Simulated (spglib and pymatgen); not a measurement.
## Y₆IrI₁₀ structure problem

Space group P-1 (No. 2); a = 7.7076 Å, b = 9.6311 Å, c = 9.7334 Å, α = 107.36°, β = 96.97°, γ = 104.69°

| atom | site | symmetry | x | y | z |
|---|---|---|---|---|---|
| Y | 2i | 1 | 0.1159 | 0.0423 | 0.7559 |
| Y | 2i | 1 | 0.9678 | 0.2788 | 0.0818 |
| Y | 2i | 1 | 0.3525 | 0.1260 | 0.1673 |
| Ir | 1a | -1 | 0.0000 | 0.0000 | 0.0000 |
| I | 2i | 1 | 0.3508 | 0.4535 | 0.2738 |
| I | 2i | 1 | 0.2627 | 0.0889 | 0.4644 |
| I | 2i | 1 | 0.0888 | 0.3736 | 0.8201 |
| I | 2i | 1 | 0.4520 | 0.8125 | 0.0922 |
| I | 2i | 1 | 0.7829 | 0.2612 | 0.3496 |

Task: Compute the powder pattern for Cu Kα1 radiation (λ = 1.54056 Å).

Result: Simulated powder pattern, Cu Kα1, λ = 1.54056 Å (kinematic, ideal powder, no thermal factors, no anomalous dispersion; the 30 strongest lines at most, above 1 %, up to 2θ = 90°):

```
2θ (°)  I/Imax (%)                hkl
------  ----------  -----------------
9.74            35              (001)
10.10           33              (010)
11.38           13           (0 -1 1)
12.14           12              (100)
24.70           35           (-2 1 1)
24.96           33           (1 2 -1)
24.98           33           (1 -2 2)
24.99           32              (012)
28.26          100              (201)
28.98           98           (1 1 -3)
29.27           94           (1 -3 0)
40.72           34           (3 1 -2)
40.97           32           (3 -3 1)
41.12           36           (1 -1 4)
41.30           35              (131)
41.50           34     (-2 2 3)+(310)
41.81           34           (0 -4 3)
49.07          6.8           (-3 4 1)
50.66           15           (-4 2 2)
51.21           17           (2 4 -2)
51.26           17           (2 -4 4)
51.27           18              (024)
58.45          9.9     (402)+(-4 1 4)
60.05           10           (2 2 -6)
60.69          9.7           (2 -6 0)
66.82          6.6           (3 -1 5)
67.94          7.1           (0 -2 7)
67.96          6.5           (-3 1 6)
68.41           13  (1 5 -6)+(-3 5 3)
68.50          6.6              (061)
```

The structure is the DFT-relaxed one (GGA, GGA+U or r2SCAN) of Materials Project entry mp-28864. By spglib and pymatgen, symprec 0.01 Å.
